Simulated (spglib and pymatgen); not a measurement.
```yaml
crystal:
  lattice:
    - [-4.73356, 4.73356, 4.73356]
    - [4.73356, -4.73356, 4.73356]
    - [4.73356, 4.73356, -4.73356]
  atoms:
    - { symbol: Sm, position: [0.75000, 0.87500, 0.12500] }
    - { symbol: Sm, position: [0.12500, 0.75000, 0.87500] }
    - { symbol: Sm, position: [0.25000, 0.62500, 0.37500] }
    - { symbol: Sm, position: [0.37500, 0.25000, 0.62500] }
    - { symbol: Sm, position: [0.87500, 0.12500, 0.75000] }
    - { symbol: Sm, position: [0.62500, 0.37500, 0.25000] }
    - { symbol: Te, position: [0.64398, 0.64398, 0.64398] }
    - { symbol: Te, position: [0.35602, 0.50000, 0.00000] }
    - { symbol: Te, position: [0.50000, 0.00000, 0.85602] }
    - { symbol: Te, position: [0.00000, 0.35602, 0.50000] }
    - { symbol: Te, position: [0.85602, 0.50000, 0.00000] }
    - { symbol: Te, position: [0.14398, 0.14398, 0.14398] }
    - { symbol: Te, position: [0.00000, 0.85602, 0.50000] }
    - { symbol: Te, position: [0.50000, 0.00000, 0.35602] }
```

Write the same structure as an XYZ file.


```xyz
14
Lattice="-4.7336 4.7336 4.7336 4.7336 -4.7336 4.7336 4.7336 4.7336 -4.7336" Properties=species:S:1:pos:R:3 pbc="T T T"
Sm     1.1834     0.0000     7.1003
Sm     7.1003     1.1834     0.0000
Sm     3.5502     0.0000     2.3668
Sm     2.3668     3.5502     0.0000
Sm     0.0000     7.1003     1.1834
Sm     0.0000     2.3668     3.5502
Te     3.0483     3.0483     3.0483
Te     0.6815    -0.6815     4.0520
Te     1.6852     6.4188    -1.6852
Te     4.0520     0.6815    -0.6815
Te    -1.6852     1.6852     6.4188
Te     0.6815     0.6815     0.6815
Te     6.4188    -1.6852     1.6852
Te    -0.6815     4.0520     0.6815
```

Coordinates from mp-571144 of the Materials Project (computed, not measured). Analysis: spglib and pymatgen, 0.01 Å.
